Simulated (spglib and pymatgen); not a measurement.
## CaAgAsO$_{4}$: one structure

Data:

```yaml
crystal:
  lattice:
    - [2.97330, -4.76355, 0.00000]
    - [2.97330, 4.76355, 0.00000]
    - [0.00000, 0.00000, 7.15422]
  atoms:
    - { symbol: Ca, position: [0.00000, 0.00000, 0.50000] }
    - { symbol: Ca, position: [0.00000, 0.00000, 0.00000] }
    - { symbol: Ag, position: [0.31181, 0.68819, 0.75000] }
    - { symbol: Ag, position: [0.68819, 0.31181, 0.25000] }
    - { symbol: As, position: [0.65154, 0.34846, 0.75000] }
    - { symbol: As, position: [0.34846, 0.65154, 0.25000] }
    - { symbol: O, position: [0.75833, 0.24167, 0.55768] }
    - { symbol: O, position: [0.24167, 0.75833, 0.44232] }
    - { symbol: O, position: [0.24167, 0.75833, 0.05768] }
    - { symbol: O, position: [0.75833, 0.24167, 0.94232] }
    - { symbol: O, position: [0.77504, 0.69266, 0.75000] }
    - { symbol: O, position: [0.22496, 0.30734, 0.25000] }
    - { symbol: O, position: [0.69266, 0.77504, 0.25000] }
    - { symbol: O, position: [0.30734, 0.22496, 0.75000] }
```

Question: Determine the space group and list the independent atoms.

Answer: Orthorhombic, point group mmm, Pearson symbol oS28; the primitive cell holds 14 atoms. Sites, in one of the equivalent choices of origin:

Space group Cmcm (No. 63); a = 5.9466 Å, b = 9.5271 Å, c = 7.1542 Å, α = 90.00°, β = 90.00°, γ = 90.00°

```tsv
atom	site	symmetry	x	y	z
Ca	4a	2/m..	0.0000	0.0000	0.0000
Ag	4c	m2m	0.0000	0.3118	0.2500
As	4c	m2m	0.0000	0.6515	0.2500
O	8f	m..	0.0000	0.2417	0.5577
O	8g	..m	0.2662	0.0412	0.2500
```

Coordinates from mp-1213950 of the Materials Project (computed, not measured). (spglib and pymatgen; tolerance 0.01 Å.)
